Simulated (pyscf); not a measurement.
Single points on ωB97X-D3(BJ)/def2-SVP structures (PySCF, gas phase).

**Question.** For the elementary gas-phase step F–C(F)(Cl)–Cl (SMILES FC(F)(Cl)Cl) + F–C:–F (SMILES F[C]F) [singlet] → F–C(F)(Cl)–C(F)(F)–Cl (SMILES FC(F)(Cl)C(F)(F)Cl) (singlet surface; C–Cl broken, C–C, C–Cl formed), what barrier and reaction energy does ωB97M-D3(BJ)/def2-TZVP give, measured from the separated reactants?

**Answer.** ΔE‡ = 244.6 kJ/mol, ΔE = -233.9 kJ/mol. Zero-point energy shifts the barrier by +2.5 kJ/mol. It is an insertion, with an imaginary mode of 603i cm⁻¹. From the product side, F–C•(F)–C(F)(F)–Cl + Cl• lies, by one bond made or cut, 123.7 kJ/mol under this saddle at ωB97M-D3(BJ). This is the saddle that the search found; another between the same sides may lie lower.
